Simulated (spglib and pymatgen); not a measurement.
Space group P2₁/c (No. 14); a = 7.113 Å, b = 16.113 Å, c = 6.083 Å, α = 90.00°, β = 114.01°, γ = 90.00°

```json
[
 {"atom": "Na", "site": "4e", "symmetry": "1", "x": "0.5700", "y": "0.1674", "z": "0.0303"},
 {"atom": "Na", "site": "4e", "symmetry": "1", "x": "0.2163", "y": "0.0245", "z": "0.3331"},
 {"atom": "Ge", "site": "4e", "symmetry": "1", "x": "0.0288", "y": "0.8302", "z": "0.3413"},
 {"atom": "Se", "site": "4e", "symmetry": "1", "x": "0.6230", "y": "0.3532", "z": "0.0550"},
 {"atom": "Se", "site": "4e", "symmetry": "1", "x": "0.0564", "y": "0.1928", "z": "0.3193"},
 {"atom": "Se", "site": "4e", "symmetry": "1", "x": "0.1960", "y": "0.4389", "z": "0.3382"}
]
```

Problem. How many optical modes are there at Γ, of which symmetry, and which show in IR and Raman spectra?

Solution. Point group 2/m, 24 atoms in the primitive cell, 72 modes. Γ = 18Ag + 18Bg + 18Au + 18Bu. Acoustic: Au + 2Bu. IR active: 17Au + 16Bu. Raman active: 18Ag + 18Bg. Silent: none. (Labels as in phonopy's character tables, standard setting.)

Coordinates from mp-28278 of the Materials Project (computed, not measured). By spglib and pymatgen, symprec 0.01 Å.
